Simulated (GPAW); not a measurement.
# Ta2NCl2 MXene monolayer: work function by functional and basis

How far do functional and basis move the work function of Ta2NCl2 MXene monolayer?

Program: GPAW 26.7.0. Level of theory: GPAW, PAW setups; layer in a repeated cell with vacuum, relaxation of atoms and in-plane cell, in the first sound run; inputs show where later runs differ. Results are calculated unless marked as measured.

**1. Starting point**

The cell holds 5 atoms: 2 Cl, 2 Ta and 1 N. Its edges and angles: a = 3.155 Å, b = 3.155 Å, c = 20.059 Å, α = 90.0°, β = 90.0°, γ = 120.0°. Vacuum lies along c.

As a file:

```cif
data_structure
_symmetry_space_group_name_H-M 'P 1'
_symmetry_Int_Tables_number 1
_cell_length_a 3.1546
_cell_length_b 3.1546
_cell_length_c 20.0590
_cell_angle_alpha 90.000
_cell_angle_beta 90.000
_cell_angle_gamma 120.000
_cell_volume 172.87
loop_
_atom_site_label
_atom_site_type_symbol
_atom_site_fract_x
_atom_site_fract_y
_atom_site_fract_z
_atom_site_occupancy
Cl1 Cl 0.33333 0.66667 0.34897 1
Ta2 Ta 0.66667 0.33333 0.43795 1
N3 N 0.00000 0.00000 0.50000 1
Ta4 Ta 0.33333 0.66667 0.56205 1
Cl5 Cl 0.66667 0.33333 0.65103 1
```

**2. Relaxing the atoms**

Forces are removed first; all later runs use this geometry.

Input file run.py:

```python
import json
import numpy as np
from ase import Atoms
from ase.filters import FrechetCellFilter
from ase.optimize import BFGS
from gpaw import GPAW, PW

slab = Atoms(
    ['Cl', 'Ta', 'N', 'Ta', 'Cl'],
    positions=[
        [-0.00000, 1.82130, 7.00000],
        [1.57729, 0.91065, 8.78476],
        [0.00000, 0.00000, 10.02948],
        [-0.00000, 1.82130, 11.27419],
        [1.57729, 0.91065, 13.05895]],
    cell=[[3.15458, 0.0, 0.0], [-1.57729, 2.73195, 0.0], [0.0, 0.0, 20.059]],
    pbc=[True, True, True])

slab.calc = GPAW(mode=PW(600), xc='PBE', kpts={'size': (12, 12, 1), 'gamma': True},
                 occupations={'name': 'fermi-dirac', 'width': 0.05}, nbands='160%',
                 convergence={'density': 1e-05}, maxiter=200,
                 symmetry={'tolerance': 1e-3}, txt='slab.txt')
result = {}
# The in-plane cell is free; stress needs a cell that repeats along all three vectors
path = []
opt = BFGS(FrechetCellFilter(slab, mask=[1, 1, 0, 0, 0, 1]), maxstep=0.2)
opt.attach(lambda: path.append((slab.get_potential_energy(), slab.positions.tolist(), slab.get_forces().tolist())))
result['relaxed'] = bool(opt.run(fmax=0.02, steps=45))
result['path'] = path
result['cell'] = slab.cell.tolist()
print('in-plane lattice', slab.cell.cellpar().round(4)[[0, 1, 5]])
energy = slab.get_potential_energy()
fermi = slab.calc.get_fermi_level()
v = slab.calc.get_electrostatic_potential().mean((0, 1)) - fermi
n = slab.calc.get_pseudo_density().mean((0, 1))
L = slab.cell[2, 2]
z = np.arange(len(v)) * L / len(v)
low, high = slab.positions[:, 2].min(), slab.positions[:, 2].max()
below, above = np.interp([low - 4.8, high + 4.8], z, v)
slopes = [np.interp(x, z, np.gradient(v, z)) for x in (low - 4.8, high + 4.8)]
eps = np.array([[slab.calc.get_eigenvalues(k, s) for k in range(len(slab.calc.get_ibz_k_points()))]
                for s in range(slab.calc.get_number_of_spins())]) - fermi
top, bottom = eps[eps < 0].max(), eps[eps > 0].min()
dipole = slab.get_dipole_moment()[2]
print(f'energy {energy:.4f} eV, Fermi level {fermi:.4f} eV, dipole {dipole:.5f} e A')
print(f'potential 4.8 A off the faces, from the Fermi level: lower {below:.4f} eV, upper {above:.4f} eV')
print(f'slope of the potential there: lower {slopes[0]:.5f}, upper {slopes[1]:.5f} eV/A')
print(f'nearest levels on the mesh: {top:.4f} and {bottom:.4f} eV')
print('magnetic moment', round(slab.get_magnetic_moment(), 3))
result.update(energy=energy, fermi=fermi, dipole=dipole, below=below, above=above, slopes=slopes, edges=[top, bottom],
              z=z.tolist(), v=v.tolist(), n=n.tolist(), positions=slab.positions.tolist(),
              forces=slab.get_forces(apply_constraint=False).tolist(), moments=slab.get_magnetic_moments().tolist())
json.dump(result, open('result.json', 'w'))
```

The run is started by

```bash
OMP_NUM_THREADS=1 OPENBLAS_NUM_THREADS=1 python run.py
```

Log:

```text
Step          Energy          fmax
BFGS:    0      -35.295158        0.487647
BFGS:    1      -35.303486        0.405490
BFGS:    2      -35.316911        0.141111
BFGS:    3      -35.317200        0.180842
BFGS:    4      -35.320658        0.448591
BFGS:    5      -35.324355        0.797589
BFGS:    6      -35.324086        0.686890
BFGS:    7      -35.359441        0.422121
BFGS:    8      -35.376816        0.333567
BFGS:    9      -35.378897        0.271123
BFGS:   10      -35.374747        0.057844
BFGS:   11      -35.374287        0.008501
in-plane lattice [  3.0537   3.0537 120.    ]
energy -35.3656 eV, Fermi level 3.2825 eV, dipole -0.00085 e A
potential 4.8 A off the faces, from the Fermi level: lower 3.6226 eV, upper 3.6263 eV
slope of the potential there: lower -0.00128, upper -0.00058 eV/A
nearest levels on the mesh: -0.0109 and 0.0410 eV
magnetic moment 0.0
```

Run time: 6.2 min. Hardware: 1 thread of AMD EPYC 9B45 (Zen 5), shared host; peak memory 0.42 GiB.

Numbers from this step:

- dipole along the normal: -8.45e-4 e·Å
- levels nearest the Fermi level on the mesh: -0.01091, 0.04099 eV from the Fermi level

Electrostatic potential energy of an electron (without an applied field's), less the Fermi level, planar mean against z:

z (Å), electrostatic potential energy of an electron (without an applied field's), less the Fermi level, planar mean (eV) and a bar from the least value:
```
      0.0        3.6 ##############################
      0.5        3.6 ##############################
      1.0        3.6 ##############################
      1.5        3.6 ##############################
      2.0        3.6 ##############################
      2.5        3.6 ##############################
      3.0        3.6 ##############################
      3.5        3.6 ##############################
      4.0        3.6 ##############################
      4.5        3.6 ##############################
      5.0        3.5 ##############################
      5.5        2.9 #############################
      6.0        0.0 ##########################
      6.5      -13.3 ############
      7.0      -18.5 #######
      7.5       -5.4 #####################
      8.0      -10.3 ###############
      8.5      -24.3 #
      9.0      -19.6 ######
      9.5       -8.0 ##################
     10.0      -13.9 ############
     10.5       -7.8 ##################
     11.0      -17.8 ########
     11.5      -25.2 
     12.0      -11.8 ##############
     12.5       -5.1 #####################
     13.0      -16.3 #########
     13.5      -15.7 ##########
     14.0       -0.8 #########################
     14.5        2.8 #############################
     15.0        3.5 ##############################
     15.5        3.6 ##############################
     16.0        3.6 ##############################
     16.5        3.6 ##############################
     17.0        3.6 ##############################
     17.5        3.6 ##############################
     18.0        3.6 ##############################
     18.5        3.6 ##############################
     19.0        3.6 ##############################
     19.5        3.6 ##############################
```

The pseudo valence density, planar mean oscillates, so the rows of the table below give means over windows of 1 Å about each position, cut where the curve ends. Its maxima inside the range that stand out by 2 % of the span (Å: e/Å³): 7.0: 0.611, 8.7: 1.47, 10.0: 0.738, 11.4: 1.47, 13.0: 0.611. Its minima: 7.7: 0.361, 9.4: 0.545, 10.7: 0.545, 12.4: 0.361.

The pseudo valence density, planar mean by z; means over each step:

z (Å), pseudo valence density, planar mean (e/Å³) and a bar:
```
        3       0.00 
        4       0.00 
        5       0.01 
        6       0.26 ########
        7       0.56 #################
        8       0.62 ###################
        9       0.99 ##############################
       10       0.67 ####################
       11       0.95 #############################
       12       0.67 ####################
       13       0.55 #################
       14       0.29 #########
       15       0.02 
       16       0.00 
       17       0.00
```

The relaxation lowered the energy of the cell by 0.0841 eV (energies extrapolated to zero smearing; the optimiser's log prints free energies). The largest force left on a free atom is 0.0085 eV/Å.

**3. The slab's potential**

The work function is the vacuum plateau of the electrostatic potential less the Fermi level; a dipole layer lets the two faces have plateaus of their own.

This step: GPAW, PAW setups; slab in vacuum (GPAW 26.7.0).

The cell differs from the one that the last finished run ended in (c 20.059 → 20.446 Å).

Edit run.py of step 2 so:

```diff
@@ -3,4 +3,2 @@
 from ase import Atoms
-from ase.filters import FrechetCellFilter
-from ase.optimize import BFGS
 from gpaw import GPAW, PW
@@ -10,23 +8,16 @@
     positions=[
-        [-0.00000, 1.82130, 7.00000],
-        [1.57729, 0.91065, 8.78476],
-        [0.00000, 0.00000, 10.02948],
-        [-0.00000, 1.82130, 11.27419],
-        [1.57729, 0.91065, 13.05895]],
-    cell=[[3.15458, 0.0, 0.0], [-1.57729, 2.73195, 0.0], [0.0, 0.0, 20.059]],
-    pbc=[True, True, True])
+        [0.00000, 1.76307, 7.00000],
+        [1.52686, 0.88153, 8.85507],
+        [-0.00000, -0.00000, 10.22296],
+        [0.00000, 1.76307, 11.59084],
+        [1.52686, 0.88153, 13.44591]],
+    cell=[[3.05372, -0.0, 0.0], [-1.52686, 2.6446, 0.0], [0.0, 0.0, 20.4459]],
+    pbc=[True, True, False])
 
-slab.calc = GPAW(mode=PW(600), xc='PBE', kpts={'size': (12, 12, 1), 'gamma': True},
+slab.calc = GPAW(mode=PW(500), xc='PBE', kpts={'size': (12, 12, 1), 'gamma': True},
                  occupations={'name': 'fermi-dirac', 'width': 0.05}, nbands='160%',
                  convergence={'density': 1e-05}, maxiter=200,
+                 poissonsolver={'dipolelayer': 'xy'},
                  symmetry={'tolerance': 1e-3}, txt='slab.txt')
 result = {}
-# The in-plane cell is free; stress needs a cell that repeats along all three vectors
-path = []
-opt = BFGS(FrechetCellFilter(slab, mask=[1, 1, 0, 0, 0, 1]), maxstep=0.2)
-opt.attach(lambda: path.append((slab.get_potential_energy(), slab.positions.tolist(), slab.get_forces().tolist())))
-result['relaxed'] = bool(opt.run(fmax=0.02, steps=45))
-result['path'] = path
-result['cell'] = slab.cell.tolist()
-print('in-plane lattice', slab.cell.cellpar().round(4)[[0, 1, 5]])
 energy = slab.get_potential_energy()
```

Log:

```text
energy -34.9187 eV, Fermi level 3.1542 eV, dipole 0.00019 e A
potential 4.8 A off the faces, from the Fermi level: lower 3.6275 eV, upper 3.6231 eV
slope of the potential there: lower -0.00058, upper 0.00058 eV/A
nearest levels on the mesh: -0.0103 and 0.0459 eV
magnetic moment 0.0
```

Elapsed: 23 s, on 1 thread; peak memory 0.24 GiB.

Numbers from this step:

```yaml
dipole_along_the_normal: 1.91e-4 e·Å
levels_nearest_the_fermi_level_on_the_mesh: -0.01031, 0.04594 eV from the Fermi level
upper_work_function: 3.623 eV
lower_work_function: 3.628 eV
```

The electrostatic potential energy of an electron (without an applied field's), less the Fermi level, planar mean by z:

```csv
z (Å),"electrostatic potential energy of an electron (without an applied field's), less the Fermi level, planar mean (eV)"
0.0,3.63
0.5,3.63
1.0,3.63
1.5,3.63
2.0,3.63
2.5,3.63
3.0,3.63
3.5,3.63
4.0,3.62
4.5,3.61
5.0,3.55
5.5,3.27
6.0,1.74
6.5,-6.16
7.0,-22.3
7.5,-8.25
8.0,-6.63
8.5,-19.3
9.0,-24.5
9.5,-10.9
10.0,-10.6
10.5,-9.43
11.0,-12.1
11.5,-25.2
12.0,-17.6
12.5,-5.92
13.0,-9.66
13.5,-21.7
14.0,-4.59
14.5,2.06
15.0,3.32
15.5,3.56
16.0,3.61
16.5,3.62
17.0,3.62
17.5,3.62
18.0,3.62
18.5,3.62
19.0,3.62
19.5,3.62
20.0,3.62
```

The pseudo valence density, planar mean by z:

z (Å), pseudo valence density, planar mean (e/Å³) and a bar from the least value:
```
     0.00       0.00 
     0.57       0.00 
     1.14       0.00 
     1.70       0.00 
     2.27       0.00 
     2.65       0.00 
     3.22       0.00 
     3.79       0.00 
     4.35       0.00 
     4.92       0.00 
     5.49       0.02 
     6.06       0.14 ###
     6.63       0.54 ###########
     7.19       0.61 ############
     7.57       0.50 ##########
     8.14       0.41 ########
     8.71       1.35 ############################
     9.28       0.83 #################
     9.84       0.61 #############
    10.41       0.71 ##############
    10.98       0.59 ############
    11.55       1.46 ##############################
    12.12       0.60 ############
    12.68       0.40 ########
    13.06       0.60 ############
    13.63       0.57 ############
    14.20       0.25 #####
    14.77       0.04 #
    15.33       0.01 
    15.90       0.00 
    16.47       0.00 
    17.04       0.00 
    17.61       0.00 
    17.98       0.00 
    18.55       0.00 
    19.12       0.00 
    19.69       0.00 
    20.26       0.00
```

The potential is flat to 5.8e-4 eV/Å where it is read, so the vacuum is wide enough.

**4. Self-consistent run: xc = "vdW-DF2"**

The same geometry under vdW-DF2, to see how far the functional moves the levels against the vacuum (the van der Waals functionals take revPBE setups).

Edit run.py of step 3 so:

```diff
@@ -16,3 +16,3 @@
 
-slab.calc = GPAW(mode=PW(500), xc='PBE', kpts={'size': (12, 12, 1), 'gamma': True},
+slab.calc = GPAW(mode=PW(500), xc='vdW-DF2', kpts={'size': (12, 12, 1), 'gamma': True},
                  occupations={'name': 'fermi-dirac', 'width': 0.05}, nbands='160%',
```

Log:

```text
energy -395.6906 eV, Fermi level 2.8861 eV, dipole 0.00019 e A
potential 4.8 A off the faces, from the Fermi level: lower 4.1412 eV, upper 4.1369 eV
slope of the potential there: lower -0.00439, upper 0.00439 eV/A
nearest levels on the mesh: -0.0069 and 0.0259 eV
magnetic moment 0.0
```

It took 29 s on 1 thread; peak memory 0.39 GiB.

Numbers from this step:

```yaml
levels_nearest_the_fermi_level_on_the_mesh: -0.006855, 0.02589 eV from the Fermi level
upper_work_function: 4.137 eV
lower_work_function: 4.141 eV
```

The electrostatic potential energy of an electron (without an applied field's), less the Fermi level, planar mean oscillates, so the rows of the table below give means over windows of 1.99 Å about each position, cut where the curve ends. Its maxima inside the range that stand out by 2 % of the span (Å: eV): 7.8: -5.22, 9.7: -7.84, 10.7: -7.84, 12.7: -5.23. Its minima: 7.0: -22.2, 8.9: -26.0, 10.2: -14.2, 11.5: -26.0, 13.4: -22.2.

Electrostatic potential energy of an electron (without an applied field's), less the Fermi level, planar mean against z; means over each step:

```csv
z (Å),"electrostatic potential energy of an electron (without an applied field's), less the Fermi level, planar mean (eV)"
0.99,4.14
2.98,4.14
4.97,3.82
6.96,-9.37
8.95,-15.9
10.94,-15.9
12.93,-12.4
14.92,2.43
16.91,4.12
18.90,4.14
```

The pseudo valence density, planar mean oscillates, so the rows of the table below give means over windows of 0.5 Å about each position, cut where the curve ends. Its maxima inside the range that stand out by 2 % of the span (Å: e/Å³): 7.19: 0.610, 8.90: 1.47, 10.22: 0.741, 11.55: 1.47, 13.25: 0.610. Its minima: 7.95: 0.350, 9.66: 0.534, 10.79: 0.534, 12.49: 0.350.

Table of pseudo valence density, planar mean by z; means over each step:

```csv
z (Å),"pseudo valence density, planar mean (e/Å³)"
3.5,8.0e-5
4.0,2.9e-4
4.5,0.00114
5.0,0.00535
5.5,0.0273
6.0,0.132
6.5,0.440
7.0,0.573
7.5,0.530
8.0,0.405
8.5,0.931
9.0,1.25
9.5,0.641
10.0,0.674
10.5,0.658
11.0,0.689
11.5,1.29
12.0,0.840
12.5,0.398
13.0,0.547
13.5,0.567
14.0,0.402
14.5,0.116
15.0,0.0220
15.5,0.00458
16.0,9.8e-4
16.5,2.4e-4
17.0,7.3e-5
```

Force by atom:

```csv
atom,x (eV/Å),y (eV/Å),z (eV/Å),size
Cl1,0.000,0.000,-0.911,0.911
Ta2,0.000,0.000,-0.275,0.275
N3,0.000,0.000,0.000,0.000
Ta4,0.000,0.000,0.275,0.275
Cl5,0.000,0.000,0.911,0.911
```

The upper face's work function is 4.137 eV, against 3.623 eV in the first plane-wave PBE run at this geometry.

**5. OptPBE vdW: xc = "optPBE-vdW"**

The same geometry under optPBE-vdW, to see how far the functional moves the levels against the vacuum (the van der Waals functionals take revPBE setups).

Edit run.py of step 4 so:

```diff
@@ -16,3 +16,3 @@
 
-slab.calc = GPAW(mode=PW(500), xc='vdW-DF2', kpts={'size': (12, 12, 1), 'gamma': True},
+slab.calc = GPAW(mode=PW(500), xc='optPBE-vdW', kpts={'size': (12, 12, 1), 'gamma': True},
                  occupations={'name': 'fermi-dirac', 'width': 0.05}, nbands='160%',
```

Log:

```text
energy -81.9662 eV, Fermi level 2.9746 eV, dipole 0.00019 e A
potential 4.8 A off the faces, from the Fermi level: lower 3.9030 eV, upper 3.8986 eV
slope of the potential there: lower -0.00063, upper 0.00063 eV/A
nearest levels on the mesh: -0.0043 and 0.0388 eV
magnetic moment 0.0
```

It took 29 s on 1 thread; peak memory 0.39 GiB.

Numbers from this step:

```
levels nearest the Fermi level on the mesh : -0.004344, 0.03876 eV from the Fermi level
upper work function                        : 3.899 eV
lower work function                        : 3.903 eV
```

The electrostatic potential energy of an electron (without an applied field's), less the Fermi level, planar mean oscillates, so the rows of the table below give means over windows of 1.99 Å about each position, cut where the curve ends. Its maxima inside the range that stand out by 2 % of the span (Å: eV): 7.8: -5.05, 9.7: -7.68, 10.7: -7.68, 12.7: -5.06. Its minima: 7.0: -22.3, 8.9: -25.7, 10.2: -14.2, 11.5: -25.7, 13.4: -22.3.

Table of electrostatic potential energy of an electron (without an applied field's), less the Fermi level, planar mean by z; means over each step:

```csv
z (Å),"electrostatic potential energy of an electron (without an applied field's), less the Fermi level, planar mean (eV)"
0.99,3.90
2.98,3.90
4.97,3.61
6.96,-9.39
8.95,-15.6
10.94,-15.7
12.93,-12.4
14.92,2.25
16.91,3.89
18.90,3.90
```

The upper face's work function is 3.899 eV, against 3.623 eV in the first plane-wave PBE run at this geometry.

**6. Self-consistent run: xc = "LDA"**

The same geometry under LDA, to see how far the functional moves the levels against the vacuum.

Edit run.py of step 5 so:

```diff
@@ -16,3 +16,3 @@
 
-slab.calc = GPAW(mode=PW(500), xc='optPBE-vdW', kpts={'size': (12, 12, 1), 'gamma': True},
+slab.calc = GPAW(mode=PW(500), xc='LDA', kpts={'size': (12, 12, 1), 'gamma': True},
                  occupations={'name': 'fermi-dirac', 'width': 0.05}, nbands='160%',
```

Log:

```text
energy -39.5844 eV, Fermi level 2.8405 eV, dipole 0.00019 e A
potential 4.8 A off the faces, from the Fermi level: lower 3.9266 eV, upper 3.9222 eV
slope of the potential there: lower -0.00057, upper 0.00057 eV/A
nearest levels on the mesh: -0.0392 and 0.0091 eV
magnetic moment 0.0
```

Wall time 23 s (1 thread); peak memory 0.24 GiB.

This step gave:

```yaml
dipole_along_the_normal: 1.92e-4 e·Å
levels_nearest_the_fermi_level_on_the_mesh: -0.03918, 0.009067 eV from the Fermi level
upper_work_function: 3.922 eV
lower_work_function: 3.927 eV
```

The upper face's work function is 3.922 eV, against 3.623 eV in the first plane-wave PBE run at this geometry.

**7. Self-consistent run: xc = "revPBE"**

The same geometry under revPBE, to see how far the functional moves the levels against the vacuum.

Edit run.py of step 6 so:

```diff
@@ -16,3 +16,3 @@
 
-slab.calc = GPAW(mode=PW(500), xc='LDA', kpts={'size': (12, 12, 1), 'gamma': True},
+slab.calc = GPAW(mode=PW(500), xc='revPBE', kpts={'size': (12, 12, 1), 'gamma': True},
                  occupations={'name': 'fermi-dirac', 'width': 0.05}, nbands='160%',
```

Log:

```text
energy -33.0622 eV, Fermi level 3.2552 eV, dipole 0.00019 e A
potential 4.8 A off the faces, from the Fermi level: lower 3.5090 eV, upper 3.5046 eV
slope of the potential there: lower -0.00059, upper 0.00059 eV/A
nearest levels on the mesh: -0.0153 and 0.0498 eV
magnetic moment 0.0
```

Wall time 23 s (1 thread); peak memory 0.24 GiB.

This step gave:

```yaml
dipole_along_the_normal: 1.91e-4 e·Å
levels_nearest_the_fermi_level_on_the_mesh: -0.01533, 0.04980 eV from the Fermi level
upper_work_function: 3.505 eV
lower_work_function: 3.509 eV
```

The electrostatic potential energy of an electron (without an applied field's), less the Fermi level, planar mean by z:

```csv
z (Å),"electrostatic potential energy of an electron (without an applied field's), less the Fermi level, planar mean (eV)"
0.0,3.51
0.5,3.51
1.0,3.51
1.5,3.51
2.0,3.51
2.5,3.51
3.0,3.51
3.5,3.51
4.0,3.50
4.5,3.49
5.0,3.43
5.5,3.16
6.0,1.65
6.5,-6.23
7.0,-22.4
7.5,-8.32
8.0,-6.71
8.5,-19.4
9.0,-24.6
9.5,-11.0
10.0,-10.7
10.5,-9.51
11.0,-12.2
11.5,-25.3
12.0,-17.7
12.5,-6.01
13.0,-9.73
13.5,-21.7
14.0,-4.67
14.5,1.96
15.0,3.20
15.5,3.44
16.0,3.49
16.5,3.50
17.0,3.50
17.5,3.50
18.0,3.50
18.5,3.50
19.0,3.50
19.5,3.50
20.0,3.50
```

The upper face's work function is 3.505 eV, against 3.623 eV in the first plane-wave PBE run at this geometry.

[end of part 1 of 2]

[Logs are printed without paths, hosts, clocks, repeated set-up lines and the standing remarks that a program may print on its own settings, such as how far it seeks lower states.]

[Hosts, paths, dates, database ids (printed as entryN), source tags and the programs' standing remarks are cut or masked in the printed files.]
